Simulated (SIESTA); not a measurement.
Worked example: self-consistent single point of AgCl (I4mm, 2 atoms in the cell) in SIESTA.

Computed with GGA PBE, numerical atomic orbitals TZP, PseudoDojo PBE standard norm-conserving potentials (rewritten from UPF to PSML) (SIESTA).

The change in words: 1 x 1 x 1 supercell, one Ag atom moved by 0.02 angstrom along z. Reference geometry:
```
CELL_PARAMETERS angstrom
      0.00000     2.76112     2.76112
      2.76112     0.00000     2.76112
      2.76112     2.76112     0.00000
ATOMIC_POSITIONS crystal
  Ag 0.00000 0.00000 0.00000
  Cl 0.50000 0.50000 0.50000
```

Reference input (self-consistent single point, DFT, GGA PBE, numerical atomic orbitals TZP, PseudoDojo PBE standard norm-conserving potentials (rewritten from UPF to PSML)): XC.functional = GGA; XC.authors = PBE; potentials = PseudoDojo PBE standard; PAO.BasisSize = TZP; PAO.EnergyShift = 0.005 Ry; MeshCutoff = 400 Ry; kgrid.MonkhorstPack = 4 4 4; OccupationFunction = FD; ElectronicTemperature = 0.02 eV; MaxSCFIterations = 150; SCF.Mixer.Method = Pulay; SCF.Mixer.Weight = 0.25. This run's input differs from it in these lines:

```diff
@@ -18,3 +18,3 @@
 %block AtomicCoordinatesAndAtomicSpecies
-     0.000000000    0.000000000    0.000000000  1
+    -0.000000000   -0.000000000    0.020001589  1
      2.761125000    2.761125000    2.761125000  2
```

Log, with long lists cut:

```
        iscf     Eharris(eV)        E_KS(eV)     FreeEng(eV)     dDmax    Ef(eV) dHmax(eV)
   scf:    1    -4659.064693    -4662.306500    -4662.308814  0.805126 -3.041673  9.811367
   scf:    2    -4665.707422    -4664.407645    -4664.407645  0.455062 -3.739919  2.636155
   scf:    3    -4664.620857    -4664.550241    -4664.550241  0.147574 -3.910413  0.326716
   scf:    4    -4664.509601    -4664.537812    -4664.537812  0.085335 -4.135034  0.883668
   scf:    5    -4664.552682    -4664.551768    -4664.551768  0.071724 -3.978990  0.193911
   [... 2 lines left out ...]
   scf:    8    -4664.552534    -4664.552531    -4664.552531  0.001059 -4.057076  0.001837
   scf:    9    -4664.552531    -4664.552531    -4664.552531  0.000105 -4.056528  0.000304
   scf:   10    -4664.552531    -4664.552531    -4664.552531  0.000021 -4.056419  0.000002
   scf:   11    -4664.552531    -4664.552531    -4664.552531  0.000001 -4.056415  0.000001
SCF Convergence by DM+H criterion
max |DM_out - DM_in|         :     0.0000014028
max |H_out - H_in|      (eV) :     0.0000005333
SCF cycle converged after 11 iterations

Using DM_out to compute the final energy and forces

siesta: E_KS(eV) =            -4664.5525

siesta: E_KS - E_eggbox =     -4664.5525

siesta: Atomic forces (eV/Ang):
     1    0.000004    0.000004   -0.028081
     2   -0.000003   -0.000003    0.028338
   Tot    0.000001    0.000001    0.000257
   Max    0.028338
   Res    0.016287    sqrt( Sum f_i^2 / 3N )
   Max    0.028338    constrained

Stress tensor Voigt[x,y,z,yz,xz,xy] (kbar):      -21.16      -21.16      -21.05       -0.11       -0.11       -0.11
(Free)E + p*V (eV/cell)    -4663.9975
Target enthalpy (eV/cell)    -4664.5525

siesta: Program's energy decomposition (eV):
siesta: FreeEng =     -4664.552531

   [... lines left out ...]
siesta:    -0.013205   -0.000070   -0.000070
siesta:    -0.000070   -0.013205   -0.000070
siesta:    -0.000070   -0.000070   -0.013137

siesta: Cell volume =         42.100592 Ang**3

siesta: Pressure (static):
siesta:                Solid            Molecule  Units
siesta:           0.00014357          0.00013691  Ry/Bohr**3
siesta:           0.01318228          0.01257021  eV/Ang**3
siesta:          21.12033666         20.13969667  kBar
```

The run converged in 11 iterations. Against the reference run the free energy is nearly the same (within 1 meV/atom), the pressure hardly changes (2.13 to 2.11 GPa), the largest force goes from 0.000 to 0.028 eV/Å and the gap on the mesh moves little (1.173 to 1.174 eV).

The starting cell has typed, rounded lattice constants, without a prior relaxation at this level. Its lattice was rescaled by up to half a per cent. For this run, on top of that: 1 x 1 x 1 supercell, one Ag atom moved by 0.02 angstrom along z. Values carry the incompleteness of an atom-centred basis.
